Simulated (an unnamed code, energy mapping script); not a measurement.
**CoTeO4 monolayer: exchange couplings from total energies (0.1 holes a magnetic atom)**

Aim: the exchange couplings of CoTeO4 monolayer from the energies of a few collinear orders, and the ordering temperature that they give.

Main program and level: unnamed code; PBE with U = 4.02 eV on Co d, ortho-atomic projectors; plane waves, U on orthogonalised atomic orbitals unless named otherwise, collinear spin, no spin–orbit coupling.

### 1. The structure

The cell holds 6 atoms: 1 Co, 1 Te and 4 O. Cell: a = 5.470 Å, b = 3.091 Å, c = 17.183 Å, α = 90.0°, β = 90.0°, γ = 90.0°. It derives from CoTeO4. one layer cut from the bulk crystal, unrelaxed, 15 A of vacuum. Vacuum lies along c.

Coordinates:

```cif
data_structure
_symmetry_space_group_name_H-M 'P 1'
_symmetry_Int_Tables_number 1
_cell_length_a 5.4697
_cell_length_b 3.0915
_cell_length_c 17.1835
_cell_angle_alpha 90.000
_cell_angle_beta 90.000
_cell_angle_gamma 90.000
_cell_volume 290.56
loop_
_atom_site_label
_atom_site_type_symbol
_atom_site_fract_x
_atom_site_fract_y
_atom_site_fract_z
_atom_site_occupancy
Co1 Co 0.00000 0.50000 0.50000 1
Te2 Te 0.50000 0.00000 0.50000 1
O3 O 0.80905 0.00000 0.44832 1
O4 O 0.19095 0.00000 0.55168 1
O5 O 0.36227 0.50000 0.43647 1
O6 O 0.63773 0.50000 0.56353 1
```

The cell comes from a database of computed structures, and need not be the one that the compound takes in experiment.

This cell differs from the given one by: 0.1 holes a magnetic atom. The charge is balanced by a uniform background.

A Hubbard U penalises fractional filling of the shell. It raises the cost of virtual hops to the neighbours, so couplings that rest on such hops usually weaken.

### 2. One set of occupation matrices for all orders

A corrected shell can settle in several orbital fillings. One parallel run, with an occupation width a fifth wider than the orders use, therefore is to supply the occupation matrices. All orders start from them.

File input.yaml:

```yaml
crystal:
  lattice:
    - [5.469653, 0.0, 0.0]
    - [0.0, 3.091475, 0.0]
    - [0.0, 0.0, 17.183464]
  atoms:
    - { symbol: Co, position: [0.0, 0.5, 0.5], spin: 3.0 }
    - { symbol: Te, position: [0.5, 0.0, 0.5] }
    - { symbol: O, position: [0.809053, 0.0, 0.448323] }
    - { symbol: O, position: [0.190947, 0.0, 0.551677] }
    - { symbol: O, position: [0.36227, 0.5, 0.436466] }
    - { symbol: O, position: [0.63773, 0.5, 0.563534] }
magnetization:
  spin_polarized: true
total_charge: 0.1
kpoints:
  mp_grid: { grid: [6, 10, 1] }
hamiltonian:
  xc: pbe
  hubbard:
    sites: [{ species: Co, l: d, u_eff: 4.02 }]
    projectors: ortho-atomic
scf:
  occupations: { method: fermi_dirac, width: 0.084 }
output:
  eigenvalues: true
```

Started as:

```console
> dft run input.yaml --threads 4 --pin off --max-ram 8192MiB --backend cpu --events-out ev --progress --plain --runs-dir out
```

Numbers of over 12 decimals in the logs are rounded to 6 here.

Log:

```text
Engine: dft, aarch64-unknown-linux-gnu
Pseudopotentials: kind: paw
Pseudopotential: Co, paw, valence charge 17, recommended cutoff 420 eV (normal), Co.paw
Pseudopotential: Te, paw, valence charge 16, recommended cutoff 420 eV (normal), Te.paw
Pseudopotential: O, paw, valence charge 6, recommended cutoff 420 eV (normal), O.paw
Functional definition: PBE
  parameter kappa = 0.804
  parameter beta = 0.066725
  exchange = pbe_x(kappa = kappa, mu = beta*pi^2/3)
  correlation = pbe_c(beta = beta)
Crystal: 6 atoms, lattice volume = 290.560 Å³
Basis set: ecut = 420 eV, 5673 PW (Γ)
Bands: 36, of which v1, the nominal top of the filled ones, is band 28 counted from 1 (27 counted from 0)
Symmetry: 4 space group operations
Space group: P2/m (ITA 10), of the structure as read, at distance tolerance 6.6e-5 Å
Magnetic group: BNS 10.42 (UNI 49), of the structure as read, at distance tolerance 6.6e-5 Å
k-points: 24 of 60
Non-local potential: Co, projectors of the file, l = 0: 3, l = 1: 2, l = 2: 3, l = 3: 1
Non-local potential: Te, projectors of the file, l = 0: 2, l = 1: 2, l = 2: 2, l = 3: 2
Non-local potential: O, projectors of the file, l = 0: 2, l = 1: 2, l = 2: 1
PAW form: soft (Blöchl's): semilocal exchange-correlation on the pseudo side does not see the compensation charge
PAW one-centre angular grid: Co, 590 points (default); XC on 64 Gauss nodes
PAW one-centre angular grid: Te, 590 points (default); XC on 64 Gauss nodes
PAW one-centre angular grid: O, 110 points (default); XC on 64 Gauss nodes
Initial density: superposition of atomic densities (neutral atoms scaled as one to the charged cell's electrons: chi_scale 0, normalization atom)
Starting moments: Σ|m| = 3 μB on 1 of 6 sites
Initial wavefunctions: pseudopotential atomic-orbital guess
Functional: x = pbe(κ = 0.804, μ = 0.219515), c = pbe(β = 0.066725)
SCF iter   1: F=—  HF=-14372.514768 eV  |F-HF|=—  |Δ(HF+E_count)|=         —  Δρ=4.26e-2 (↑4.26e-2 ↓3.95e-2)  dr2=1.91e1  dr2_m=3.93e-1  M=3.100 μB ∫|m|=3.171 μB  β_m=1.00  ethr=3.10e-3  ⟨swp⟩=9.3  Hψ=8818  notcnv=0  defer=17
preconditioner: auto → none  [metal: Δε(μ)=0.028 eV  Ē_g=13.398 eV  σ=0.084 eV  W_gap=0.08  n_scr=34 (ndim 8)  ℏωp=13.6 eV  f_vac=0.717  D(μ)=5.60/eV (n_scr^D=28)  sad-step TF]
SCF iter   2: F=—  HF=-14368.914384 eV  |F-HF|=—  |Δ(HF+E_count)|=    3.60e0  Δρ=2.26e-2 (↑1.91e-2 ↓2.26e-2)  dr2=4.77e0  dr2_m=1.20e-1  M=3.100 μB ∫|m|=3.166 μB  β_m=0.30  ethr=3.10e-3  ⟨swp⟩=3.3  Hψ=3946  notcnv=0  defer=48
preconditioner: auto → Resta (q_TF=auto, 2.079 Å⁻¹)  ε∞=2.1  [insulator: Δε(μ)=0.442 eV  Ē_g=12.892 eV  σ=0.084 eV  W_gap=0.76  n_scr=34 (ndim 8)  ℏωp=13.6 eV  f_vac=0.720  D(μ)=1.18/eV (n_scr^D=4)  ε∞_Penn≈2.1  vacuum switching on, ρ_ref=1.2e-2 e/Å³]
[...]
SCF iter  26: F=-14369.252535 eV  HF=-14369.252535 eV  |F-HF|=1.35e-9  |Δ(HF+E_count)|=   5.61e-8  Δρ=1.33e-6 (↑7.55e-7 ↓1.33e-6)  dr2=6.16e-9  dr2_m=1.19e-9  M=2.900 μB ∫|m|=2.951 μB  ethr=4.48e-11  ⟨swp⟩=1.2  Hψ=5255  notcnv=0
SCF 1 converged in 26 iterations: F = -14369.252535 eV  dr2 = 6.16e-9
[...]
Symmetry: 2 space group operations
k-points: 32 of 60
[...]
Starting moments: Σ|m| = 3 μB on 1 of 6 sites; this step starts from the density that it was given
[...]
SCF 2 converged in 4 iterations: F = -14369.252535 eV  dr2 = 1.56e-9
an SCF along what the orbitals of the run's state read of its open shells (or to have them read: on a GPU, or by another smearing), with 2 of the crystal's symmetry operations given up (32 k-points in place of 24), reached no lower state that the run goes on to. This is no proof of a minimum
SCF converged after 26 iterations
an eigenvalue changed by more than its tolerance at an iteration that met the thresholds in force, so the SCF went on 2 times, its first undamped step at iteration 24: the last check found none over its tolerance
Magnetization: 2.9000 μB (29.9000 up, 27.0000 down)
Absolute magnetization: 2.9495 μB (∫|ρ↑−ρ↓|, with the PAW one-centre terms)
Spin contamination: 0.0379 ħ² per cell (⟨S²⟩ above its minimum at these occupations)
Per-site moments (μB) at R_I (Å): [(2.534502, 0.852252), (8.29817702973865e-5, 0.787650), (0.048670, 0.787650), (0.048670, 0.787650), (0.033544, 0.840195), (0.033544, 0.840195)]
Free energy (F): -14369.252535 eV
Harris-Foulkes:  -14369.252535 eV  (|F-HF|=1.35e-9)
Internal energy: -14369.235129 eV  (E = F + TS)
E sigma→0 (E₀):  -14369.243832 eV
Entropy (-TS):   -0.017406 eV (-2.901 meV/atom)
Fermi energy:    -4.052344 eV
--- Per-component energies (eV) ---
  E_band       = -1419.744680
  E_kinetic    = 1321.888667
  E_local      = -40779.089202  (includes V_loc(G=0)·N_el)
  E_nonlocal   = 347.025349
  E_hartree    = 19699.702435
  E_xc         = -572.000968
  E_vxc        = -677.695507  (∫ρ·V_xc dr)
  E_hubbard    = 0.742503  (on-site DFT+U / exact-exchange correction)
  E_vhub       = -13.114307  (the Hubbard potential's part of the band-sum identity)
  E_paw        = -6815.450467  (= ΣΔE_a)
  E_vpaw       = -1018.170946  (= ΣTr[D̂ρ^β])
  E_aug_tail   = 0.009412  (compensation charges beyond the density's cutoff)
  E_ewald      = 12427.937143
  E_smearing   = -0.017406  (= −TS)
  E_closure    = -0.000000  (closes the sum)
  E_deformation_potential = 0.400109  (in the stress; not in F)
  Σ components = -14369.252535   (vs F -14369.252535, Δ=0.00e0)
--- Band table (eV; the first three rows and the last of 48) ---
  k-point 0 ↑: bands = [... 24 lower, -6.4133, -6.3490, -6.0960, -5.9318, -4.4935, -4.0097, -2.8547, -0.5540, ... 4 higher]
  k-point 1 ↑: bands = [... 24 lower, -6.5224, -6.3508, -5.9577, -5.9222, -4.5594, -4.1439, -2.5598, -0.0892, ... 4 higher]
  k-point 2 ↑: bands = [... 24 lower, -6.4997, -6.3517, -5.9944, -5.6015, -4.7365, -4.4156, -1.9215, 0.9833, ... 4 higher]
  k-point 23 ↓: bands = [... 24 lower, -5.8651, -5.2801, -5.0770, -1.2074, -0.9248, -0.2283, -0.0809, 2.1984, ... 4 higher]
Occupation matrices written to <dir>
```

It took 51 s on 4 threads of Arm Neoverse V1, shared host; peak memory 1.7 GiB; 3.3 min of CPU time.

The column dr2 measures how far the density is from self-consistency, as an energy; F and HF (Harris–Foulkes) agree once it is small.

Read from the output:

```yaml
final_state: ferromagnetic
electrons_in_the_corrected_shells: 7.263 e
largest_moment: 2.534 μB
```

### 3. Order 1: parallel, cell A of 12 atoms

The parallel order is the zero of energy for this cell and mesh.

File input.yaml:

```yaml
crystal:
  lattice:
    - [5.469653, 0.0, 0.0]
    - [0.0, 6.18295, 0.0]
    - [0.0, 0.0, 17.183464]
  atoms:
    - { symbol: Co, position: [0.0, 0.25, 0.5], spin: 3.0 }
    - { symbol: Co, position: [0.0, 0.75, 0.5], spin: 3.0 }
    - { symbol: Te, position: [0.5, 0.0, 0.5] }
    - { symbol: Te, position: [0.5, 0.5, 0.5] }
    - { symbol: O, position: [0.809053, 0.0, 0.448323] }
    - { symbol: O, position: [0.809053, 0.5, 0.448323] }
    - { symbol: O, position: [0.190947, 0.0, 0.551677] }
    - { symbol: O, position: [0.190947, 0.5, 0.551677] }
    - { symbol: O, position: [0.36227, 0.25, 0.436466] }
    - { symbol: O, position: [0.36227, 0.75, 0.436466] }
    - { symbol: O, position: [0.63773, 0.25, 0.563534] }
    - { symbol: O, position: [0.63773, 0.75, 0.563534] }
magnetization:
  spin_polarized: true
total_charge: 0.2
kpoints:
  mp_grid: { grid: [6, 5, 1] }
hamiltonian:
  xc: pbe
  hubbard:
    sites:
      - { species: Co, l: d, u_eff: 4.02 }
      - { site: 0, l: d, u_eff: 4.02, starting_ns: [{ spin: up, occupation_matrix: co1_major }, { spin: down, occupation_matrix: co1_minor }] }
      - { site: 1, l: d, u_eff: 4.02, starting_ns: [{ spin: up, occupation_matrix: co1_major }, { spin: down, occupation_matrix: co1_minor }] }
    projectors: ortho-atomic
    occupation_matrices:
      co1_major:
        matrix:
          - [0.995, -0.003, 0.0, 0.002, 0.0]
          - [-0.003, 0.996, 0.0, -0.001, 0.0]
          - [0.0, 0.0, 0.982, 0.0, 0.011]
          - [0.002, -0.001, 0.0, 0.995, 0.0]
          - [0.0, 0.0, 0.011, 0.0, 0.984]
      co1_minor:
        matrix:
          - [0.228, 0.239, 0.0, -0.287, 0.0]
          - [0.239, 0.372, 0.0, -0.334, 0.0]
          - [0.0, 0.0, 0.77, 0.0, 0.354]
          - [-0.287, -0.334, 0.0, 0.538, 0.0]
          - [0.0, 0.0, 0.354, 0.0, 0.403]
scf:
  occupations: { method: fermi_dirac, width: 0.07 }
output:
  eigenvalues: true
```

Log:

```text
[...]
Crystal: 12 atoms, lattice volume = 581.121 Å³
Basis set: ecut = 420 eV, 11335 PW (Γ)
Bands: 72, of which v1, the nominal top of the filled ones, is band 57 counted from 1 (56 counted from 0)
Symmetry: 8 space group operations
[...]
k-points: 12 of 30
[...]
Starting moments: Σ|m| = 6 μB on 2 of 12 sites
[...]
SCF iter   1: F=—  HF=-28748.141638 eV  |F-HF|=—  |Δ(HF+E_count)|=         —  Δρ=4.39e-2 (↑4.19e-2 ↓4.39e-2)  dr2=3.92e1  dr2_m=1.00e0  M=6.035 μB ∫|m|=6.079 μB  β_m=1.00  ethr=3.10e-3  ⟨swp⟩=7.9  Hψ=7621  notcnv=0  defer=20
[...]
SCF iter   8: F=—  HF=-28738.489547 eV  |F-HF|=—  |Δ(HF+E_count)|=   9.70e-3  Δρ=1.14e-4 (↑1.06e-4 ↓1.14e-4)  dr2=2.80e-5  dr2_m=4.47e-5  M=5.800 μB ∫|m|=5.906 μB  β_m=0.30  ethr=3.73e-7  ⟨swp⟩=2.1  Hψ=2930  notcnv=0  defer=172
[...]
spin-set hold released at iteration 8 (settled: charge residual and site-moment steps within their bounds): the magnetisation degrees of freedom join the quasi-Newton model from the next iteration; the mixer history was flushed
SCF iter   9: F=—  HF=-28738.494315 eV  |F-HF|=—  |Δ(HF+E_count)|=   4.77e-3  Δρ=1.19e-4 (↑9.81e-5 ↓1.19e-4)  dr2=1.88e-5  dr2_m=4.72e-5  M=5.800 μB ∫|m|=5.905 μB  β_m=0.65  ethr=2.46e-8  ⟨swp⟩=3.0  Hψ=3536  notcnv=0  defer=172
[...]
SCF iter  17: F=-28738.499612 eV  HF=-28738.499612 eV  |F-HF|=2.55e-8  |Δ(HF+E_count)|=   1.50e-7  Δρ=3.41e-6 (↑1.33e-6 ↓3.41e-6)  dr2=4.50e-8  dr2_m=1.75e-8  M=5.800 μB ∫|m|=5.902 μB  ethr=7.22e-11  ⟨swp⟩=3.2  Hψ=4025  notcnv=0
SCF 1 converged in 17 iterations: F = -28738.499612 eV  dr2 = 4.50e-8
[...]
SCF converged after 17 iterations
Magnetization: 5.8000 μB (59.8000 up, 54.0000 down)
Absolute magnetization: 5.8995 μB (∫|ρ↑−ρ↓|, with the PAW one-centre terms)
[...]
Per-site moments (μB) at R_I (Å): [(2.534323, 0.852252), (2.534323, 0.852252), (7.495895901138777e-5, 0.787650), (7.495895901161155e-5, 0.787650), (0.048362, 0.787650), (0.048362, 0.787650), (0.048362, 0.787650), (0.048362, 0.787650), (0.033903, 0.840195), (0.033903, 0.840195), (0.033903, 0.840195), (0.033903, 0.840195)]
Free energy (F): -28738.499612 eV
[...]
Internal energy: -28738.473998 eV  (E = F + TS)
E sigma→0 (E₀):  -28738.486805 eV
Entropy (-TS):   -0.025615 eV (-2.135 meV/atom)
Fermi energy:    -4.067716 eV
[...]
--- Specified on-site occupations, and those of the state reported ---
  electrons in the specified blocks: 14.5260 specified, 14.5267 found
  site 1 (l=d) ↓: largest change of an orbital's occupation 0.0008; electrons 2.3110 specified, 2.3114 found; spectral distance 0.0010
[...]
site 0 (l=d) ↑: largest change of an orbital's occupation 0.0007; electrons 4.9520 specified, 4.9519 found; spectral distance 0.0009
[...]
--- Band table (eV; the first three rows and the last of 24) ---
  k-point 0 ↑: bands = [... 53 lower, -6.0964, -5.9323, -5.6604, -5.1725, -4.4942, -4.4647, -4.0102, -2.8551, ... 11 higher]
  k-point 1 ↑: bands = [... 53 lower, -5.9584, -5.9229, -5.5463, -5.1164, -4.5601, -4.5243, -4.1444, -2.5601, ... 11 higher]
  k-point 2 ↑: bands = [... 53 lower, -5.9952, -5.6023, -5.4248, -4.9543, -4.7370, -4.5826, -4.4161, -1.9217, ... 11 higher]
  k-point 11 ↓: bands = [... 53 lower, -5.0176, -1.5801, -1.2661, -0.9305, -0.9032, -0.4407, -0.4101, -0.4017, ... 11 higher]
Occupation matrices written to <dir>
```

The job ended after 29 s (4 threads; peak memory 1.9 GiB).

Spin moment in the sphere by atom:

```csv
atom,spin moment in the sphere (μB)
Co1,2.53
Co2,2.53
Te3,0.00
Te4,0.00
O5,0.05
O6,0.05
O7,0.05
O8,0.05
O9,0.03
O10,0.03
O11,0.03
O12,0.03
```

The run ends ferromagnetic.

### 4. Compensated +− start in cell A (12 atoms)

This order reverses 2 of the 2 neighbours at 3.09 Å, 0 of the 2 neighbours at 5.47 Å and 4 of the 4 neighbours at 6.28 Å, counted for an average magnetic atom.

Changes to input.yaml since step 3:

```diff
@@ -7,3 +7,3 @@
     - { symbol: Co, position: [0.0, 0.25, 0.5], spin: 3.0 }
-    - { symbol: Co, position: [0.0, 0.75, 0.5], spin: 3.0 }
+    - { symbol: Co, position: [0.0, 0.75, 0.5], spin: -3.0 }
     - { symbol: Te, position: [0.5, 0.0, 0.5] }
@@ -29,3 +29,3 @@
       - { site: 0, l: d, u_eff: 4.02, starting_ns: [{ spin: up, occupation_matrix: co1_major }, { spin: down, occupation_matrix: co1_minor }] }
-      - { site: 1, l: d, u_eff: 4.02, starting_ns: [{ spin: up, occupation_matrix: co1_major }, { spin: down, occupation_matrix: co1_minor }] }
+      - { site: 1, l: d, u_eff: 4.02, starting_ns: [{ spin: up, occupation_matrix: co1_minor }, { spin: down, occupation_matrix: co1_major }] }
     projectors: ortho-atomic
```

Log:

```text
[...]
Crystal: 12 atoms, lattice volume = 581.121 Å³
Basis set: ecut = 420 eV, 11335 PW (Γ)
Bands: 72, of which v1, the nominal top of the filled ones, is band 57 counted from 1 (56 counted from 0)
Symmetry: 4 space group operations
[...]
k-points: 12 of 30
[...]
Starting moments: Σ|m| = 6 μB on 2 of 12 sites
Starting magnetic order: antiferromagnet; a translation exchanges its spin sublattices: spin-degenerate at every k-point
[...]
SCF iter   1: F=—  HF=-28748.134008 eV  |F-HF|=—  |Δ(HF+E_count)|=         —  Δρ=4.30e-2 (↑4.30e-2 ↓4.30e-2)  dr2=3.94e1  dr2_m=1.01e0  M=0.000 μB ∫|m|=5.924 μB  β_m=1.00  ethr=3.10e-3  ⟨swp⟩=7.8  Hψ=7628  notcnv=0  defer=23
[...]
SCF iter  18: F=-28738.479689 eV  HF=-28738.479689 eV  |F-HF|=3.75e-9  |Δ(HF+E_count)|=   8.25e-7  Δρ=2.47e-6 (↑2.47e-6 ↓2.01e-6)  dr2=5.27e-8  dr2_m=8.68e-9  M=-0.000 μB ∫|m|=5.731 μB  ethr=5.35e-11  ⟨swp⟩=4.5  Hψ=5544  notcnv=0
SCF 1 converged in 18 iterations: F = -28738.479689 eV  dr2 = 5.27e-8
[...]
SCF converged after 18 iterations
Magnetization: -0.0000 μB (56.9000 up, 56.9000 down)
Absolute magnetization: 5.7324 μB (∫|ρ↑−ρ↓|, with the PAW one-centre terms)
[...]
Per-site moments (μB) at R_I (Å): [(2.536973, 0.852252), (-2.536980, 0.852252), (-9.281521596917556e-8, 0.787650), (-9.281521580587657e-8, 0.787650), (-5.023445130073694e-6, 0.787650), (-5.023445130028637e-6, 0.787650), (-5.023445130271021e-6, 0.787650), (-5.023445129936635e-6, 0.787650), (0.024645, 0.840195), (-0.024650, 0.840195), (0.024645, 0.840195), (-0.024650, 0.840195)]
Free energy (F): -28738.479689 eV
[...]
Internal energy: -28738.442574 eV  (E = F + TS)
E sigma→0 (E₀):  -28738.461131 eV
Entropy (-TS):   -0.037115 eV (-3.093 meV/atom)
Fermi energy:    -4.156374 eV
[...]
--- Specified on-site occupations, and those of the state reported ---
  electrons in the specified blocks: 14.5260 specified, 14.5272 found
[...]
--- Band table (eV; the first three rows and the last of 24) ---
  k-point 0 ↑: bands = [... 53 lower, -5.6161, -5.5014, -4.8269, -4.2135, -2.8282, -1.1297, -0.8686, -0.5325, ... 11 higher]
  k-point 1 ↑: bands = [... 53 lower, -5.6242, -5.3266, -4.8226, -4.2987, -2.5290, -1.1696, -0.8639, -0.4125, ... 11 higher]
  k-point 2 ↑: bands = [... 53 lower, -5.4648, -5.1922, -4.8226, -4.4515, -1.8932, -1.3783, -0.8572, -0.4895, ... 11 higher]
  k-point 11 ↓: bands = [... 53 lower, -5.1578, -5.0959, -4.8792, -4.4869, -1.5986, -1.2887, -0.9141, -0.4098, ... 11 higher]
Occupation matrices written to <dir>
```

Run time: 33 s. Hardware: 4 threads; peak memory 1.9 GiB; 2.2 min of CPU time.

Spin moment in the sphere by atom:

| atom | spin moment in the sphere (μB) |
| --- | --- |
| Co1 | 2.54 |
| Co2 | -2.54 |
| Te3 | 0.00 |
| Te4 | 0.00 |
| O5 | 0.00 |
| O6 | 0.00 |
| O7 | 0.00 |
| O8 | 0.00 |
| O9 | 0.02 |
| O10 | -0.02 |
| O11 | 0.02 |
| O12 | -0.02 |

The run ends antiferromagnetic, 12.84 meV a magnetic atom above the parallel order of its cell (energies taken at zero occupation width, not the printed F).

(Part 1 of 3 ends here.)

[Logs and program files are shortened in this print: banners, set-up blocks, solver, clock and traceback lines can be left out without a mark of their own.]

[Logs are printed without paths, hosts, clocks, repeated set-up lines and the standing remarks that a program may print on its own settings, such as how far it seeks lower states.]

[Hosts, paths, dates, database ids (printed as entryN), source tags and the programs' standing remarks are cut or masked in the printed files.]

[Where a cell is said to come from a database of computed structures, the database is the Materials Project.]
